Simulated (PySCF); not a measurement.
This triplet is an excited state, 2.06 eV above the relaxed singlet at the level B3LYP-D3(BJ)/def2-TZVP (PySCF).

B3LYP has the VWN-RPA correlation part, as in Gaussian. 

**C2H2, SMILES `[C]=C` (excited triplet) (charge 0, multiplicity 3)**

Level of theory: B3LYP-D3(BJ)/def2-TZVP (PySCF).

```yaml
highest_occupied_spin_orbital: -6.19 eV
dipole_moment: 0.65 D
total_energy: -77.2227 Ha
cost: very roughly 11 core-seconds
```

Bonds (Å): C1–C2 1.309, C2–H3 1.091, C2–H4 1.091. Bond angles (°): C1–C2–H3 121.3, C1–C2–H4 121.3, H3–C2–H4 117.5.
Charge 0, spin multiplicity 3.
